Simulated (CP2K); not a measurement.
Sensitivity of a calculation on MoAu3 (P1, 4 atoms in the cell) to its settings

```yaml
crystal:
  lattice:
    - [5.18950, 0.00000, 0.00000]
    - [2.20768, 4.69650, 0.00000]
    - [-3.69859, -2.34825, 2.78157]
  atoms:
    - { symbol: Au, position: [0.48791, 0.48290, 0.96666] }
    - { symbol: Au, position: [0.75206, 0.27886, 0.53206] }
    - { symbol: Au, position: [0.25806, 0.74923, 0.50897] }
    - { symbol: Mo, position: [0.00197, 0.98901, 0.99232] }
```

Base run A: CP2K 2026.2 with PBE, GPW, DZVP-MOLOPT-SR-GTH basis, GTH-PBE potentials (GTH_POTENTIALS), self-consistent single point.

Its settings: CUTOFF = 500 Ry; REL_CUTOFF = 40 Ry; SMEAR/METHOD = MARZARI_VANDERBILT; SIGMA = 0.05 eV; KPOINTS/SCHEME = MONKHORST-PACK 4 4 5; GAMMA_CENTERED = T; XC_FUNCTIONAL = PBE; Au/BASIS_SET = DZVP-MOLOPT-SR-GTH; Au/POTENTIAL = GTH-PBE-q11; Mo/BASIS_SET = DZVP-MOLOPT-SR-GTH; Mo/POTENTIAL = GTH-PBE-q14; METHOD = GPW; EPS_DEFAULT = 1e-10; NGRIDS = 5; SCF_GUESS = ATOMIC; EPS_SCF = 1e-07; MAX_SCF = 100; ADDED_MOS = 9; MIXING/METHOD = BROYDEN_MIXING; MIXING/ALPHA = 0.2.

The starting cell was generated: these elements placed on a structure prototype, without a prior relaxation; it need not be a known phase or ordering of this composition. Its atoms were displaced at random from the sites of space group no. 139. Spin polarisation is off. Values carry the incompleteness of an atom-centred basis. In the base run, with a pressure of about 12 GPa the cell is away from its equilibrium volume at this level. In the base run, forces exceed 1 eV/Å. Without a gap this mesh is coarse (it stands for a supercell whose shortest vector is 18 Å).

ΔF is the free energy per atom less that of run A. A dash stands where there is no value to compare (another energy zero or no entropy term, no result, no spin, no clean gap, or a mesh too coarse for one). Absolute energies have different zeros for different potentials, functionals, Hubbard and dispersion terms and are not compared across them.

Run A gave: pressure (GPa) 12.03; largest force (eV/Å) 1.517; k-points 42.

Runs:
- B: lattice scaled by 1.015; CUTOFF: 500 Ry → 300 Ry
- C: ADDED_MOS: 9 → 1
- D: KPOINTS/SCHEME: MONKHORST-PACK 4 4 5 → MONKHORST-PACK 2 2 3
- E: SIGMA: 0.05 eV → 0.025 eV
- F: XC_FUNCTIONAL: PBE → GGA_X_LV_RPW86 + PW92; NON_LOCAL/TYPE: default → DRSLL; NON_LOCAL/CUTOFF: default → 100 Ry [vdW-DF-cx]
- G: MIXING/BETA: default → 3 1/bohr
- H: MIXING/NBUFFER: 12 → 20

Q: What does run F change against A?

A: The pressure goes from 12.03 to 7.15 GPa and the largest force goes from 1.517 to 1.528 eV/Å.

```json
[
 {"run": "A", "ΔF (meV/atom)": "0.00", "pressure (GPa)": "12.03", "largest force (eV/Å)": "1.517", "k-points": "42"},
 {"run": "B", "ΔF (meV/atom)": "-35.7", "pressure (GPa)": "3.17", "largest force (eV/Å)": "1.246", "k-points": "42"},
 {"run": "C", "ΔF (meV/atom)": "0.00", "pressure (GPa)": "12.03", "largest force (eV/Å)": "1.517", "k-points": "42"},
 {"run": "D", "ΔF (meV/atom)": "70.8", "pressure (GPa)": "12.01", "largest force (eV/Å)": "1.360", "k-points": "8"},
 {"run": "E", "ΔF (meV/atom)": "0.16", "pressure (GPa)": "12.01", "largest force (eV/Å)": "1.509", "k-points": "42"},
 {"run": "F", "ΔF (meV/atom)": "–", "pressure (GPa)": "7.15", "largest force (eV/Å)": "1.528", "k-points": "42"},
 {"run": "G", "ΔF (meV/atom)": "0.00", "pressure (GPa)": "12.03", "largest force (eV/Å)": "1.517", "k-points": "42"},
 {"run": "H", "ΔF (meV/atom)": "0.00", "pressure (GPa)": "12.03", "largest force (eV/Å)": "1.517", "k-points": "42"}
]
```
